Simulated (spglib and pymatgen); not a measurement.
MgPd structure problem

Space group Pm-3m (No. 221); a = b = c = 3.1554 Å, α = β = γ = 90.00°

```json
[
 {"atom": "Mg", "site": "1a", "symmetry": "m-3m", "x": "0.0000", "y": "0.0000", "z": "0.0000"},
 {"atom": "Pd", "site": "1b", "symmetry": "m-3m", "x": "0.5000", "y": "0.5000", "z": "0.5000"}
]
```

### Question
Which lines does a powder of this crystal give with Cu Kα radiation (λ = 1.54184 Å)?

### Answer
Simulated powder pattern, Cu Kα, λ = 1.54184 Å (kinematic, ideal powder, no thermal factors, no anomalous dispersion; the 30 strongest lines at most, above 1 %, up to 2θ = 90°):

```
2θ (°)  I/Imax (%)    hkl
------  ----------  -----
28.28           52  (100)
40.43          100  (110)
50.07           13  (111)
58.50           16  (200)
66.23           16  (210)
73.52           31  (211)
87.42           10  (220)
```

Coordinates from mp-506 of the Materials Project (computed, not measured). Worked out with spglib and pymatgen to 0.01 Å.
